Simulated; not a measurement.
Cartesian coordinates (Å):
SMILES: Cl/C=C/Cl
```xyz
6

Cl     2.0878    -0.4538    -0.0071
C      0.5679     0.3383     0.0002
C     -0.5679    -0.3383    -0.0002
Cl    -2.0878     0.4538     0.0071
H      0.6168     1.4188     0.0050
H     -0.6168    -1.4188    -0.0050
```
Charge 0, spin multiplicity 1.

Level of theory: frozen-core CCSD(T)/cc-pVQZ // PBE0-D4/def2-TZVP. The restricted HF reference is unstable towards unrestricted orbitals.

```
Quantity                        Value
----------------------  -------------
HF energy               -995.94685 Ha
MP2 correlation energy    -0.75514 Ha
```

Q: Estimate the CCSD correlation energy, the (T) correction, the total energy and the T1 diagnostic.

A: 
| Property | Value |
|---|---|
| CCSD correlation energy | -0.78918 Ha |
| (T) correction | -0.03972 Ha |
| CCSD(T) total energy | -996.77575 Ha |
| T1 diagnostic | 0.010 |
